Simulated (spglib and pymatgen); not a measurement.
```cif
data_Bi4Ga4
_chemical_formula_sum 'Ga4 Bi4'
_space_group_name_H-M_alt 'F-43m'
_space_group_IT_number 216
_space_group_name_Hall 'F -4 2 3'
_cell_length_a 6.36533
_cell_length_b 6.36533
_cell_length_c 6.36533
_cell_angle_alpha 90.000
_cell_angle_beta 90.000
_cell_angle_gamma 90.000
loop_
_atom_site_label
_atom_site_type_symbol
_atom_site_symmetry_multiplicity
_atom_site_Wyckoff_symbol
_atom_site_fract_x
_atom_site_fract_y
_atom_site_fract_z
_atom_site_occupancy
Ga1 Ga 4 c 0.25000 0.25000 0.25000 1
Bi1 Bi 4 a 0.00000 0.00000 0.00000 1
```

Task: Compute the powder pattern for Cu Kα radiation (λ = 1.54184 Å).

Result: Simulated powder pattern, Cu Kα, λ = 1.54184 Å (kinematic, ideal powder, no thermal factors, no anomalous dispersion; the 30 strongest lines at most, above 1 %, up to 2θ = 90°):

```csv
2θ (°),d (Å),I/Imax (%),hkl
24.22,3.675,100,(111)
28.04,3.183,19,(200)
40.07,2.250,67,(220)
47.37,1.919,52,(311)
49.61,1.838,5.7,(222)
57.95,1.591,12,(400)
63.73,1.460,22,(331)
65.59,1.423,7.9,(420)
72.79,1.299,24,(422)
78.00,1.225,17,(511)+(333)
86.49,1.125,7.8,(440)
```

The structure is the DFT-relaxed one (GGA, GGA+U or r2SCAN) of Materials Project entry mp-1018126. By spglib and pymatgen, symprec 0.01 Å.
